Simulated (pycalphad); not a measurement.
**Effect of Al content in Mg-Al-Mn**

Source of the numbers: pycalphad with the COST 507 light-alloy database (1999); pressure 1 atm. The data set is of 1999 and partly superseded. Amounts are mole fractions of atoms. Kinetics are ignored, which matters at the lower temperatures.

```json
[
 {"alloy": "Mg-1.17Al-0.36Mn (at.%)", "liquidus (°C)": "680", "first solid": "CUB_A13", "solidus (°C)": "630", "phases at 177 °C": "HCP_A3 0.99, AL11MN4 0.01"},
 {"alloy": "Mg-1.75Al-0.36Mn (at.%)", "liquidus (°C)": "695", "first solid": "CUB_A13", "solidus (°C)": "621", "phases at 177 °C": "HCP_A3 0.99, AL11MN4 0.01"},
 {"alloy": "Mg-2.34Al-0.36Mn (at.%)", "liquidus (°C)": "705", "first solid": "CUB_A13", "solidus (°C)": "610", "phases at 177 °C": "HCP_A3 0.99, AL11MN4 0.01"},
 {"alloy": "Mg-4.68Al-0.36Mn (at.%)", "liquidus (°C)": "724", "first solid": "CUB_A13", "solidus (°C)": "563", "phases at 177 °C": "HCP_A3 0.97, AL6MN 0.03, ALMG_GAMMA 0.01"},
 {"alloy": "Mg-7.02Al-0.36Mn (at.%)", "liquidus (°C)": "729", "first solid": "CUB_A13", "solidus (°C)": "524", "phases at 177 °C": "HCP_A3 0.91, ALMG_GAMMA 0.07, AL6MN 0.03"},
 {"alloy": "Mg-9.36Al-0.36Mn (at.%)", "liquidus (°C)": "734", "first solid": "AL8MN5_D810", "solidus (°C)": "482", "phases at 177 °C": "HCP_A3 0.85, ALMG_GAMMA 0.13, AL6MN 0.03"}
]
```

Database names, with the compositions (at.%) that they take in these runs: AL8MN5_D810: Al 50-59 Mn 41-50; AL11MN4: Al 73 Mn 27; AL6MN: Al 86 Mn 14; ALMG_GAMMA: Mg 59 Al 41. HCP_A3 is hcp; CUB_A13 is β-Mn.
